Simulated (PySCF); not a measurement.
Gas-phase reaction: SiHCl + Cl₂ ⇌ SiCl₃ + H

Method: PySCF energies (xtb for GFN2) plus ideal-gas RRHO corrections (1 bar). † marks an energy on the PBE0/def2-TZVP geometry and frequencies; other levels use their own. CCSD(T) freezes the core. 6-31G* has spherical d functions here. Open shells (unrestricted): SiCl₃ (multiplicity 2), H (multiplicity 2); the rest are closed-shell singlets. GFN2 has no spin-polarisation term. B3LYP is the form with VWN-RPA correlation. SiHCl: computed as isolated molecules; such fragments, hydroxides, amides, oligomers or adducts are transient or little studied in the gas. CCSD(T) isn't extrapolated to the basis-set limit; its ΔH°(298 K) is -166.5 kJ in def2-SVP and -161.4 kJ in def2-TZVPP. The harmonic model lacks anharmonicity and excited electronic states, which grow with temperature; levels with a mode under 35 cm⁻¹ are left out.

```csv
level,"ΔE electronic, kJ","ΔH°(298 K), kJ","ΔS°(298 K), J/K","ΔG°(1600 K), kJ"
B3LYP/6-31G*,-137,-145,-40,-103
B3LYP/def2-TZVP†,-136,-144,-39,-102
CCSD(T)/def2-SVP†,-159,-167,-39,-125
GFN2-xTB,35,27,-34,60
HF/def2-TZVP†,-238,-246,-39,-205
M06-2X/def2-TZVP†,-166,-174,-39,-132
PBE/def2-TZVP†,-158,-166,-39,-124
PBE0/def2-TZVP,-177,-184,-39,-143
LDA/def2-TZVP†,-157,-165,-39,-123
ωB97M-V/def2-TZVP†,-150,-157,-39,-116
ωB97X-V/def2-TZVP†,-166,-174,-39,-132
```
ΔH° is lowest at HF/def2-TZVP† and highest at GFN2-xTB. No reference value is set beside these.
